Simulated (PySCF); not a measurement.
H$_{2}$I$_{2}$Si, triplet, at the geometry of the source list (a higher spin typed on purpose: for a closed-shell molecule this is an excited state) (all electrons, no relativity); HF/6-311G** run with PySCF.

The PySCF input:
```python
from pyscf import gto, scf

mol = gto.Mole()
mol.atom = '''
    Si   -0.003900   -0.265800    0.005500
    I     2.015500    1.134100    0.005100
    I    -1.981100    1.192000   -0.053400
    H    -0.032900   -1.004300    1.251400
    H     0.002400   -1.056000   -1.208600
'''
mol.basis = '6-311g**'
mol.charge = 0
mol.spin = 2
mol.verbose = 4
mol.build()

mf = scf.UHF(mol)
mf.kernel()
```

The log (banner, timings and long lists left out):

```
PySCF version 2.14.0

[INPUT] verbose = 4
[INPUT] num. atoms = 5
[INPUT] num. electrons = 122
[INPUT] charge = 0
[INPUT] spin (= nelec alpha-beta = 2S) = 2
[INPUT] symmetry False subgroup None
[INPUT] Mole.unit = angstrom
[INPUT] Symbol           X                Y                Z      unit          X                Y                Z       unit  Magmom
[INPUT]  1 Si    -0.003900000000  -0.265800000000   0.005500000000 AA   -0.007369931886  -0.502289203909   0.010393493685 Bohr   0.0
[INPUT]  2 I      2.015500000000   1.134100000000   0.005100000000 AA    3.808743004061   2.143138397869   0.009637603235 Bohr   0.0
[INPUT]  3 I     -1.981100000000   1.192000000000  -0.053400000000 AA   -3.743736425376   2.252553540482  -0.100911375052 Bohr   0.0
[INPUT]  4 H     -0.032900000000  -1.004300000000   1.251400000000 AA   -0.062171989498  -1.897851946901   2.364803272281 Bohr   0.0
[INPUT]  5 H      0.002400000000  -1.056000000000  -1.208600000000 AA    0.004535342699  -1.995550787541  -2.283922994149 Bohr   0.0

nuclear repulsion = 736.804739819377
number of shells = 68
number of NR pGTOs = 233
number of NR cGTOs = 162
basis = 6-311g**
ecp = {}

******** <class 'pyscf.scf.uhf.UHF'> ********
method = UHF
initial guess = minao
damping factor = 0
level_shift factor = 0
DIIS = <class 'pyscf.scf.diis.CDIIS'>
diis_start_cycle = 1
diis_space = 8
diis_damp = 0
SCF conv_tol = 1e-09
SCF conv_tol_grad = None
SCF max_cycles = 50
direct_scf = True
direct_scf_tol = 1e-13
number electrons alpha = 62  beta = 60
Set gradient conv threshold to 3.16228e-05
init E= -14048.9410272581

cycle= 1 E= -14123.3292362624  delta_E= -74.4  |g|=    4  |ddm|= 5.33
cycle= 2 E= -14123.5524010995  delta_E= -0.223  |g|= 1.25  |ddm|= 1.88
cycle= 3 E= -14123.6104999107  delta_E= -0.0581  |g|= 0.172  |ddm|= 0.47
cycle= 4 E= -14123.613696293  delta_E= -0.0032  |g|= 0.0225  |ddm|= 0.249
cycle= 5 E= -14123.6141393824  delta_E= -0.000443  |g|= 0.0075  |ddm|= 0.13
cycle= 6 E= -14123.614315796  delta_E= -0.000176  |g|= 0.00292  |ddm|= 0.115
cycle= 7 E= -14123.614346707  delta_E= -3.09e-05  |g|= 0.00171  |ddm|= 0.0433
cycle= 8 E= -14123.614360549  delta_E= -1.38e-05  |g|= 0.000818  |ddm|= 0.0277
cycle= 9 E= -14123.6143644757  delta_E= -3.93e-06  |g|= 0.000378  |ddm|= 0.0136
cycle= 10 E= -14123.6143653524  delta_E= -8.77e-07  |g|= 0.000168  |ddm|= 0.00538
cycle= 11 E= -14123.6143655147  delta_E= -1.62e-07  |g|= 0.000105  |ddm|= 0.00121
cycle= 12 E= -14123.6143655979  delta_E= -8.33e-08  |g|= 8.81e-05  |ddm|= 0.00099
cycle= 13 E= -14123.614365642  delta_E= -4.41e-08  |g|= 9.51e-05  |ddm|= 0.000541
cycle= 14 E= -14123.6143655737  delta_E= 6.83e-08  |g|= 7.6e-05  |ddm|= 0.000823
cycle= 15 E= -14123.6143655325  delta_E= 4.13e-08  |g|= 4.52e-05  |ddm|= 0.00105
cycle= 16 E= -14123.6143655242  delta_E= 8.26e-09  |g|= 1.89e-05  |ddm|= 0.00077
cycle= 17 E= -14123.6143655247  delta_E= -4.86e-10  |g|= 8.98e-06  |ddm|= 0.000275
Extra cycle  E= -14123.6143655249  delta_E= -1.82e-10  |g|= 5.53e-06  |ddm|= 4.04e-05
converged SCF energy = -14123.6143655249  <S^2> = 2.0243623  2S+1 = 3.0161978
```
